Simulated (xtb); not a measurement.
C3H7BO2, SMILES C1OB(C1)OC. All values are semi-empirical tight-binding results from xtb (GFN2-xTB unless named), good for trends rather than for accurate numbers. Geometry optimised at GFN2-xTB. The structure was generated by enumeration, and PubChem lists no compound with its InChIKey, so it may never have been made. One conformer was computed; it need not be the lowest.

Optimised geometry:

Bonded distances (Å): C1–O2 1.408, C1–H7 1.092, C1–H8 1.093, C1–H9 1.092, O2–B3 1.333, B3–C4 1.602, B3–O6 1.380, C4–C5 1.540, C4–H10 1.087, C4–H11 1.087, C5–O6 1.434, C5–H12 1.092, C5–H13 1.092. Bond angles (°): O2–C1–H7 108.5, O2–C1–H8 111.8, O2–C1–H9 108.6, H7–C1–H8 109.4, H7–C1–H9 109.0, H8–C1–H9 109.4, C1–O2–B3 123.8, O2–B3–C4 140.5, O2–B3–O6 125.7, C4–B3–O6 93.8, B3–C4–C5 80.0, B3–C4–H10 119.1, B3–C4–H11 119.2, C5–C4–H10 113.6, C5–C4–H11 113.6, H10–C4–H11 108.6, C4–C5–O6 94.4, C4–C5–H12 115.3, C4–C5–H13 115.3, O6–C5–H12 110.4, O6–C5–H13 110.4, H12–C5–H13 110.0, B3–O6–C5 91.8.

Q: Estimate the properties. (Estimate from the structure and the level; the computed values follow.)

A: 
| Property | Result |
|---|---|
| point group as xtb finds it | Cs |
| orbital gap | 6.66 eV |
| dipole moment | 2.81 D |
| zero-point energy | 64.7 kcal/mol |
| G − E(el) at 298.15 K (modified RRHO) | 45.5 kcal/mol |
| static polarisability (D4 model) | 55.2 bohr³ |
| solvation energy, GFN2-xTB/ALPB(water) | -2.2 kcal/mol |
| solvation energy, GFN2-xTB/ALPB(toluene) | -5.4 kcal/mol |

Computed IR lines (harmonic; lines under 4 % of the strongest left out, lines within 3 cm⁻¹ merged):
ν (cm⁻¹): 769 (w), 902 (w), 1013 (w), 1024 (w), 1065 (m), 1111 (w), 1153 (w), 1267 (w), 1373 (vs), 1426 (s), 1477 (w), 2948 (w), 2958 (w), 2963 (m), 2974 (w), 3019 (w), 3024 (w) (against the strongest line: vs over 80 %, s over 45 %, m over 15 %, w over 4 %, vw less)

Q: Give the atomic charges and the Wiberg bond orders between heavy atoms. (An estimate is asked for; the answer gives what the named calculation found.)

A: charges (e) C1 0.03, O2 -0.31, B3 0.45, C4 -0.18, C5 0.07, O6 -0.36, H7 0.06, H8 0.04, H9 0.06, H10 0.03, H11 0.03, H12 0.04, H13 0.04. Bond orders C1–O2 0.98, O2–B3 1.22, B3–C4 0.95, C4–C5 1.00, B3–O6 1.13, C5–O6 0.97.
